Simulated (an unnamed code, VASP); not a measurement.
# Cross-check of W2NO2 between VASP and the unnamed code, part 2 of 2

Aim: how closely do two programs agree when they are given the same cell, functional and k mesh? Of the first pair: The structure shown is the start of the unnamed-code relaxation below; VASP solves that cell, so the two are compared at the walk's first step.

VASP 6.6.1 and the unnamed code.

So far. Step 5 (unnamed code: relaxation, LDA): This is the run of step 2 again, met here at its other cell.

## 6. VASP: single point, LDA, relaxed cell, pair 2

Level of this step: LDA, no spin polarisation; plane waves and PAW (N, W, O) (VASP).

The same cell, functional (in two slightly different forms), mesh and smearing now go to VASP, with its own data sets.

Contents of INCAR:

```
SYSTEM = W2NO2
PREC = Accurate
ENCUT = 520
EDIFF = 1E-06
NELM = 120
ISMEAR = 0
SIGMA = 0.1
LREAL = .FALSE.
ALGO = Normal
GGA = CA
NBANDS = 20
LASPH = .TRUE.
LORBIT = 11
LWAVE = .FALSE.
LCHARG = .FALSE.
ISIF = 2
LDIPOL = .TRUE.
IDIPOL = 3
DIPOL = 0.5 0.5 0.307
LVHAR = .TRUE.
GGA_COMPAT = .FALSE.
NELMDL = -8
KPAR = 2
```

Contents of POSCAR:

```
W2NO2
1.0
    3.1365523451      0.0000000000      0.0000000000
   -1.5682761726      2.7163340112      0.0000000000
    0.0000000000      0.0000000000     32.6000000000
N W O
1 2 2
Direct
    0.0000000000      0.0000000000      0.3067484663
    0.3333333333      0.6666666667      0.3382146652
    0.6666666667      0.3333333333      0.2752822673
    0.6666666667      0.3333333333      0.3694151977
    0.3333333333      0.6666666667      0.2440817348
```

Contents of KPOINTS:

```
Automatic mesh
0
Gamma
15 15 1
0 0 0
```

PAW data sets: N, W and O (LDA family, release 64).

Command:

```console
> mpirun -np 2 vasp_std
```

Numbers of over 12 decimals in the logs are rounded to 6 here.

Log:

```text
[... set-up lines as in an earlier step ...]
 entering main loop
       N       E                     dE             d eps       ncg     rms          rms(c)
DAV:   1     0.275030775902E+03    0.27503E+03   -0.10802E+04  1096   0.107E+03
DAV:   2    -0.176911833399E+02   -0.29272E+03   -0.28241E+03  1652   0.259E+02
DAV:   3    -0.605020213479E+02   -0.42811E+02   -0.42095E+02  1308   0.123E+02
DAV:   4    -0.620502144884E+02   -0.15482E+01   -0.15299E+01  1656   0.240E+01
[...]
DAV:  22    -0.540726261591E+02   -0.43866E-05   -0.11611E-07   780   0.159E-03    0.444E-04
DAV:  23    -0.540726290245E+02   -0.28653E-05   -0.95046E-08   764   0.137E-03    0.412E-04
DAV:  24    -0.540726297725E+02   -0.74802E-06   -0.28028E-08   716   0.777E-04
   1 F= -.54072630E+02 E0= -.54068873E+02  d E =-.751449E-02
```

From OUTCAR (step 6):

```text
  Total        0.6198783      0.6198783      0.2212024     -0.0000000      0.0000000     -0.0000000
  in kB        3.5757218      3.5757218      1.2759896     -0.0000000      0.0000000     -0.0000000
  external PRESSURE =       2.8091444 kB  Pullay stress =       0.0000000 kB

 POSITION                                       TOTAL-FORCE (eV/Angst)
 -----------------------------------------------------------------------------------
      0.00000      0.00000     10.00000         0.000000      0.000000      0.000000
     -0.00000      1.81089     11.02580         0.000000      0.000000     -0.032905
      1.56828      0.90544      8.97420         0.000000      0.000000      0.032905
      1.56828      0.90544     12.04294        -0.000000      0.000000      0.089055
     -0.00000      1.81089      7.95706         0.000000     -0.000000     -0.089055
 -----------------------------------------------------------------------------------
    total drift:                               -0.000000     -0.000000     -0.000051

  FREE ENERGIE OF THE ION-ELECTRON SYSTEM (eV)
  ---------------------------------------------------
  free  energy   TOTEN  =       -54.0726297725 eV

  energy  without entropy=      -54.0651152830  energy(sigma->0) =      -54.06887253

[... 1 part as in an earlier step ...]

[... 2 further parts left out ...]
[key lines of the parts left out:]
E-fermi :  -3.3523
```

The run ends at a pressure of 0.28 GPa, with forces up to 0.089 eV/Å.

## 7. Side by side

What differs besides the data sets and the points named for the pairs above, as far as they apply: the data sets hold 45 valence electrons in the unnamed code (on its default PAW (the set named soft_2) files) and 29 in VASP. Total energies have different zeros and are not compared.

Forces (eV/Å; atoms numbered as in POSCAR):

| atom | unnamed code x, y, z | VASP x, y, z |
| --- | --- | --- |
| N1 | 0.000, 0.000, 0.000 | 0.000, 0.000, 0.000 |
| W2 | 0.000, 0.000, -0.001 | 0.000, 0.000, -0.033 |
| W3 | 0.000, 0.000, 0.001 | 0.000, 0.000, 0.033 |
| O4 | 0.000, 0.000, 0.001 | 0.000, 0.000, 0.089 |
| O5 | 0.000, 0.000, -0.001 | 0.000, 0.000, -0.089 |

The forces differ by 34 meV/Å r.m.s., where the r.m.s. force is 0.000 eV/Å in the unnamed code and 0.035 eV/Å in VASP: the atoms lie near their places of rest in the unnamed code, so a percentage would say little (all taken over all components). Where the cell holds vacuum, a pressure given here is an average over it and none of the material.

## 8. The unnamed code: relaxation, LDA

This run makes the geometry at which the two programs are then compared.

The structure compared here is the end of the unnamed-code relaxation.

Contents of input.yaml:

```yaml
crystal:
  lattice:
    - [3.1365523451, 0.0, 0.0]
    - [-1.5682761726, 2.7163340112, 0.0]
    - [0.0, 0.0, 32.6]
  atoms:
    - { symbol: "N", position: [0.0, 0.0, 0.3067484663] }
    - { symbol: W, position: [0.3333333333, 0.6666666667, 0.3382146652] }
    - { symbol: W, position: [0.6666666667, 0.3333333333, 0.2752822673] }
    - { symbol: O, position: [0.6666666667, 0.3333333333, 0.3694151977] }
    - { symbol: O, position: [0.3333333333, 0.6666666667, 0.2440817348] }
  periodic: [true, true, false]
kpoints:
  mp_grid: { grid: [18, 18, 1] }
hamiltonian:
  xc: lda
scf:
  occupations: { method: methfessel_paxton, width: 0.15 }
output:
  forces: true
  stress: true
  eigenvalues: true
relax:
  adjacent_minimum: "off"
  f_tol: 0.001
  max_steps: 60
  cell: { stress_2d_tol: 0.002 }
```

Command:

```console
> dft run input.yaml --threads 8 --pin off --max-ram 14336MiB --backend cpu --events-out ev --progress --plain --runs-dir out
```

Log:

```text
[...]
Crystal: 5 atoms, lattice volume = 277.750 Å³
Basis set: ecut = 420 eV, 5401 PW (Γ)
Bands: 28, of which v1, the nominal top of the filled ones, is band 23 counted from 1 (22 counted from 0)
Symmetry: 12 space group operations
[...]
k-points: 37 of 324
[...]
cell:  # Å, volume = 277.6671 Å³
    - [3.136087, 2.886319851776035e-11, 0]
    - [-1.568044, 2.715931, 0]
    - [0, 0, 32.6]
  atoms:
    - { symbol: N, position: [0, 0, 0.30674846626] }
    - { symbol: W, position: [0.333333, 0.666667, 0.338218] }
    - { symbol: W, position: [0.666667, 0.333333, 0.275279] }
    - { symbol: O, position: [0.666667, 0.333333, 0.369441] }
    - { symbol: O, position: [0.333333, 0.666667, 0.244056] }
[key lines of the parts left out:]
SCF converged after 7 iterations
Free energy (F): -21744.185891 eV
Fermi energy:    -5.745804 eV
P = ½ c Tr σ = -0.0013 N/m
```

Run time: 33 s. Hardware: 8 threads of Intel Xeon Platinum 8488C (Sapphire Rapids), shared host; peak memory 0.98 GiB.

## 9. VASP: single point, LDA, relaxed cell, pair 3

The same cell, functional (in two slightly different forms), mesh and smearing now go to VASP, with its own data sets.

Edit INCAR of step 6 so:

```diff
@@ -5,4 +5,4 @@
 NELM = 120
-ISMEAR = 0
-SIGMA = 0.1
+ISMEAR = 1
+SIGMA = 0.15
 LREAL = .FALSE.
```

Contents of POSCAR:

```
W2NO2
1.0
    3.1360870587      0.0000000000      0.0000000000
   -1.5680435294      2.7159310613      0.0000000000
    0.0000000000      0.0000000000     32.6000000000
N W O
1 2 2
Direct
    0.0000000000      0.0000000000      0.3067484663
    0.3333333333      0.6666666667      0.3382181706
    0.6666666667      0.3333333333      0.2752787619
    0.6666666667      0.3333333333      0.3694405224
    0.3333333333      0.6666666667      0.2440564101
```

Contents of KPOINTS:

```
Automatic mesh
0
Gamma
18 18 1
0 0 0
```

Command:

```console
> mpirun -np 2 vasp_std
```

Log:

```text
[... set-up lines as in an earlier step ...]
 entering main loop
       N       E                     dE             d eps       ncg     rms          rms(c)
DAV:   1     0.268786586094E+03    0.26879E+03   -0.10784E+04  1536   0.107E+03
DAV:   2    -0.196088848256E+02   -0.28840E+03   -0.27795E+03  2268   0.259E+02
DAV:   3    -0.605724945179E+02   -0.40964E+02   -0.40207E+02  1796   0.120E+02
DAV:   4    -0.620470154602E+02   -0.14745E+01   -0.14373E+01  2232   0.231E+01
[...]
DAV:  22    -0.540636393014E+02   -0.52781E-05   -0.15612E-07  1092   0.155E-03    0.414E-04
DAV:  23    -0.540636416601E+02   -0.23587E-05   -0.70400E-08  1056   0.103E-03    0.184E-04
DAV:  24    -0.540636426254E+02   -0.96532E-06   -0.38250E-08  1032   0.843E-04
   1 F= -.54063643E+02 E0= -.54064353E+02  d E =0.213147E-02
```

From OUTCAR (step 9):

```text
  Total        0.6356964      0.6356964      0.2025035     -0.0000000      0.0000000      0.0000000
  in kB        3.6680553      3.6680553      1.1684727     -0.0000000      0.0000000      0.0000000
  external PRESSURE =       2.8348611 kB  Pullay stress =       0.0000000 kB

 POSITION                                       TOTAL-FORCE (eV/Angst)
 -----------------------------------------------------------------------------------
      0.00000      0.00000     10.00000         0.000000      0.000000      0.000000
     -0.00000      1.81062     11.02591         0.000000      0.000000     -0.032891
      1.56804      0.90531      8.97409         0.000000     -0.000000      0.032891
      1.56804      0.90531     12.04376        -0.000000      0.000000      0.084513
     -0.00000      1.81062      7.95624         0.000000     -0.000000     -0.084513
 -----------------------------------------------------------------------------------
    total drift:                               -0.000000     -0.000000     -0.000059

  FREE ENERGIE OF THE ION-ELECTRON SYSTEM (eV)
  ---------------------------------------------------
  free  energy   TOTEN  =       -54.0636426254 eV

  energy  without entropy=      -54.0657740906  energy(sigma->0) =      -54.06435311

[... 3 further parts left out ...]
[key lines of the parts left out:]
E-fermi :  -3.3391
```

The run ends at a pressure of 0.28 GPa, with forces up to 0.085 eV/Å.

## 10. Differences

What differs besides the data sets and the points named for the pairs above, as far as they apply: the data sets hold 45 valence electrons in the unnamed code (on its default PAW (the set named soft_2) files) and 29 in VASP. Total energies have different zeros and are not compared.

Forces (eV/Å; atoms numbered as in POSCAR):

| atom | unnamed code x, y, z | VASP x, y, z |
| --- | --- | --- |
| N1 | 0.000, 0.000, 0.000 | 0.000, 0.000, 0.000 |
| W2 | 0.000, 0.000, 0.000 | 0.000, 0.000, -0.033 |
| W3 | 0.000, 0.000, 0.000 | 0.000, 0.000, 0.033 |
| O4 | 0.000, 0.000, 0.000 | 0.000, 0.000, 0.085 |
| O5 | 0.000, 0.000, 0.000 | 0.000, 0.000, -0.085 |

The forces differ by 33 meV/Å r.m.s., where the r.m.s. force is 0.000 eV/Å in the unnamed code and 0.033 eV/Å in VASP: the atoms lie near their places of rest in the unnamed code, so a percentage would say little (all taken over all components). Where the cell holds vacuum, a pressure given here is an average over it and none of the material.

## 11. What came out

```yaml
r_m_s_force_difference_single_point_lda_start_cell_pair_1: 34 meV/Å
r_m_s_force_difference_single_point_lda_relaxed_cell_pair_2: 34 meV/Å
r_m_s_force_difference_single_point_lda_relaxed_cell_pair_3: 33 meV/Å
```

**Reading.** The r.m.s. force difference is 34 meV/Å (single point, LDA, start cell, pair 1), beyond the 12 meV/Å picked in this series as the mark of a large difference. The data sets hold unlike numbers of valence electrons (45 in the unnamed code and 29 in VASP), so part of the differences may come from the potentials. What causes the difference of the single point, LDA, start cell, pair 1 pair stays open here. What causes the difference of the single point, LDA, relaxed cell, pair 2 pair stays open here. What causes the difference of the single point, LDA, relaxed cell, pair 3 pair stays open here. How closely two codes agree says nothing of how well the functional describes the real material.

[Lines on the potential files, build, host, timing and source positions are cut from VASP's logs without a mark.]

[Logs are printed without paths, hosts, clocks, repeated set-up lines and the standing remarks that a program may print on its own settings, such as how far it seeks lower states.]

[Hosts, paths, dates, database ids (printed as entryN), source tags and the programs' standing remarks are cut or masked in the printed files.]

[VASP runs that did not converge can be left out without a line of their own.]
